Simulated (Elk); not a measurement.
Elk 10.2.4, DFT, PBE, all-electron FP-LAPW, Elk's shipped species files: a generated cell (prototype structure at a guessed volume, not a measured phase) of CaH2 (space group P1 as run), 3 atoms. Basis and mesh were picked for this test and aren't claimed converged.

| Quantity | Result |
|---|---|
| cell | 5.85, 5.85, 5.85 Å; 28.7, 28.7, 28.7° |
| task | ground state |
| xctype | 20 |
| swidth | 0.001 Hartree |
| k mesh (ngridk) | 8×8×8 |
| maxscl | 100 |
| rgkmax | 7 (default) |
| empty states an atom (nempty) | 4 (default) |
| epspot (Hartree) | 1e-06 (default) |
| epsengy (Hartree) | 0.0001 (default) |
| k-points after symmetry | 512 |
| largest matrix size | 336 |
| valence states | 18 |

Settings of this run: mixtype = 3, mixsdb = 5, broydpm = [0.05, 0.15], tefvit = false; 4 threads, 1 BLAS thread.

| loop | total energy (Hartree) | RMS change in potential |
|---|---|---|
| 1 | -684.681820304 | - |
| 2 | -684.677116385 | 234.7218784 |
| 3 | -683.203673849 | 134.5945814 |
| 4 | -682.243735222 | 74.39688496 |
| 5 | -681.869707710 | 49.47438787 |
| 6 | -681.754444921 | 37.74212350 |
| 7 | -681.454816557 | 10.35329811 |
| 8 | -681.697336589 | 7.471513764 |
| 9 | -682.227578860 | 1.185782842 |
| 10 | -682.130888906 | 1.073466650 |
| 11 | -681.734187127 | 0.5180867200 |
| 12 | -681.696743390 | 0.4808979416 |
| 13 | -681.522610721 | 0.9149721318E-01 |
| 14 | -681.506259780 | 0.7305805442E-01 |
| … | … | … |
| 47 | -681.563477836 | 0.1238024654E-03 |
| 48 | -681.563475393 | 0.1232679892E-03 |
| 49 | -681.563479364 | 0.1173929691E-03 |
| 50 | -681.563479353 | 0.1199515773E-03 |
| 51 | -681.563487405 | 0.1200365498E-03 |
| 52 | -681.563478270 | 0.1148407150E-03 |
| 53 | -681.563472281 | 0.1074908333E-03 |
| 54 | -681.563466212 | 0.1002718907E-03 |
| … | … | … |
| 86 | -681.563452998 | 0.1542493230E-05 |
| 87 | -681.563452912 | 0.1504048871E-05 |
| 88 | -681.563452912 | 0.1366323701E-05 |
| 89 | -681.563452903 | 0.1180251961E-05 |
| 90 | -681.563452893 | 0.1060719389E-05 |
| 91 | -681.563452890 | 0.1090552668E-05 |
| 92 | -681.563452884 | 0.8093597846E-06 |
| 93 | -681.563452887 | - |

It converged after 93 self-consistent loops.

**Question.** Which change of one setting makes this cycle converge in far fewer steps?

**Answer.** Several could match; the one computed here: broydpm = [0.7, 0.15] (17 self-consistent loops) or broydpm = [0.4, 0.15] (default) (18 self-consistent loops) or broydpm = [0.4, 0.01] (19 self-consistent loops), all else kept. The other changes of this size gave: broydpm = [0.4, 0.5] (21); broydpm = [0.2, 0.15] (25); broydpm = [0.1, 0.15] (36). The first change moves the result by: energy under 0.001 meV/atom. Counts are of single runs.
